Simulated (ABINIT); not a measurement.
Input and output of a self-consistent single point for LaC2 (I4/mmm, 3 atoms in the cell) (ABINIT).

Computed with PBEsol, PAW (JTH v2.0 PBE PAW, files made for PBE) (plane waves; ABINIT).

The change in words: lattice scaled by 0.98. Reference geometry:
```
LaC2
1.0
   -1.97717     1.97717     3.28824
    1.97717    -1.97717     3.28824
    1.97717     1.97717    -3.28824
La C
1 2
Direct
  0.00000   0.00000   0.00000
  0.40186   0.40186   0.00000
  0.59814   0.59814   0.00000
```

Reference input (self-consistent single point, DFT, PBEsol, plane waves, PAW (JTH v2.0 PBE PAW, files made for PBE)): pseudos = [La.GGA_PBE-JTH.xml, C.GGA_PBE-JTH.xml]; ecut = 26 Ha; pawecutdg = 52 Ha; pawxcdev = 0; ixc = -116133; occopt = 3; tsmear = 0.00367493 Ha; ngkpt = 14 14 14; nshiftk = 1; shiftk = 0 0 0; potentials = JTH v2.0 PBE PAW; nband = 15. This run's input differs from it in these lines:

```diff
@@ -3,7 +3,7 @@
 pseudos "La.GGA_PBE-JTH.xml, C.GGA_PBE-JTH.xml"
-acell 4.3163638796 4.3163638796 4.3163638796 Angstrom
+acell 4.2300369839 4.2300369839 4.2300369839 Angstrom
 rprim
-        -0.4580649489    0.4580649489    0.7618090346
-         0.4580649489   -0.4580649489    0.7618090346
-         0.4580649489    0.4580649489   -0.7618090346
+        -0.4580650258    0.4580650258    0.7618089422
+         0.4580650258   -0.4580650258    0.7618089422
+         0.4580650258    0.4580650258   -0.7618089422
 natom 3
@@ -14,4 +14,4 @@
          0.0000000000    0.0000000000    0.0000000000
-        -0.0000000000    0.0000000000    2.6428282714
-        -0.0000000000    0.0000000000    3.9336617286
+        -0.0000000000   -0.0000000000    2.5899716256
+        -0.0000000000   -0.0000000000    3.8549883744
       Angstrom
```

The program printed (abridged):

```
--- !BeginCycle
solver: {iscf: 17, nstep: 100, nline: 4, wfoptalg: 10, }
tolerances: {toldfe: 1.00E-09, }
...

     iter   Etot(hartree)      deltaE(h)  residm     nres2
 ETOT  1  -43.358944397033    -4.336E+01 5.781E-01 3.129E+01
 ETOT  2  -43.495969630819    -1.370E-01 1.653E-02 2.591E+00
 ETOT  3  -43.494407179789     1.562E-03 9.053E-03 2.940E-01
 ETOT  4  -43.494291250848     1.159E-04 2.213E-03 6.555E-03
 ETOT  5  -43.494302137081    -1.089E-05 2.085E-03 2.443E-04
 ETOT  6  -43.494302197326    -6.024E-08 2.657E-03 1.945E-05
 ETOT  7  -43.494302240172    -4.285E-08 7.537E-04 1.657E-06
 ETOT  8  -43.494302245063    -4.890E-09 6.866E-04 5.709E-08
 ETOT  9  -43.494302245162    -9.901E-11 2.468E-04 2.733E-09
 ETOT 10  -43.494302245168    -5.812E-12 3.803E-04 4.548E-10
 At SCF step   10, etot is converged :
  for the second time, diff in etot=  5.812E-12 < toldfe=  1.000E-09

 Cartesian components of stress tensor (hartree/bohr^3)
  sigma(1 1)= -5.74477010E-05  sigma(3 2)=  0.00000000E+00
  sigma(2 2)= -5.74477010E-05  sigma(3 1)=  0.00000000E+00
  sigma(3 3)= -4.25655274E-04  sigma(2 1)=  0.00000000E+00

 ----iterations are completed or convergence reached----

 reduced coordinates (array xred) for    3 atoms
       0.000000000000      0.000000000000      0.000000000000
       0.401860000005      0.401860000005      0.000000000000
       0.598139999995      0.598139999995      0.000000000000
 cartesian forces (eV/Angstrom) at end:
    1     -0.00000000000000     0.00000000000000    -0.00000000000000
    2      0.00000000000000     0.00000000000000    -1.84699816623175
   [... lines left out ...]
 Fermi (or HOMO) energy (hartree) =   0.18351   Average Vxc (hartree)=  -0.40225
 Fermi (or HOMO) energy (eV) =   4.99368   Average Vxc (eV)= -10.94584
   [... lines left out ...]
'-kT*entropy'       : -1.15245597834135E-03
total_energy        : -4.34943055630186E+01
total_energy_eV     : -1.18354024439943E+03
...

-Cartesian components of stress tensor (GPa)         [Pressure=  5.3012E+00 GPa]
- sigma(1 1)= -1.69016943E+00  sigma(3 2)=  0.00000000E+00
- sigma(2 2)= -1.69016943E+00  sigma(3 1)=  0.00000000E+00
- sigma(3 3)= -1.25232084E+01  sigma(2 1)=  0.00000000E+00

 Calculation completed.
```

The run converged in 10 iterations. Against the reference run the free energy goes up by 7.3 meV/atom, the pressure goes from -2.75 to 5.30 GPa and the largest force goes from 0.346 to 1.847 eV/Å.

The starting cell comes from a database of computed structures (which also holds hypothetical and non-ambient phases and stackings), without a prior relaxation at this level. Its lattice was rescaled by a random factor within 2.5 % of one. For this run, on top of that: lattice scaled by 0.98. The potentials were made for another functional than the one used. With a pressure of about 5 GPa the cell is away from its equilibrium volume at this level. Forces in this geometry exceed 1 eV/Å.

Cost on one core of a shared machine: roughly 7 min.
